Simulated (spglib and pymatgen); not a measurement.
Simulated powder pattern, Cu Kα1, λ = 1.54056 Å (kinematic, ideal powder, no thermal factors, no anomalous dispersion; the 14 strongest lines at most, above 1 %, up to 2θ = 90°):

```csv
2θ (°),I/Imax (%)
14.00,32
15.82,56
16.66,100
17.48,57
18.98,13
24.69,26
25.46,15
28.21,13
30.14,11
30.51,24
33.69,12
34.29,13
42.35,11
61.12,11
```

### Question
Which structure gives this pattern?
A) P2O5, R3c, hexagonal axes (No. 161), a = b = 10.2256 Å, c = 13.4243 Å, α = β = 90.00°, γ = 120.00°
B) BaP2, P2₁/c (No. 14), a = 6.4433 Å, b = 12.3067 Å, c = 7.7644 Å, α = γ = 90.00°, β = 126.64°
C) P2O3, P2₁/m (No. 11), a = 6.6612 Å, b = 8.4871 Å, c = 7.1844 Å, α = γ = 90.00°, β = 108.35°
D) P2O5, Pnma (No. 62), a = 9.1916 Å, b = 4.8900 Å, c = 7.2068 Å, α = β = γ = 90.00°

### Answer
C, P2O3, P2₁/m (No. 11), a = 6.6612 Å, b = 8.4871 Å, c = 7.1844 Å, α = γ = 90.00°, β = 108.35°

Other candidates: P2O5, DFT-relaxed, Materials Project mp-562613; BaP2, DFT-relaxed, Materials Project mp-1105095; P2O5, DFT-relaxed, Materials Project mp-2173.

The structure is the DFT-relaxed one (GGA, GGA+U or r2SCAN) of Materials Project entry mp-368. By spglib and pymatgen, symprec 0.01 Å.
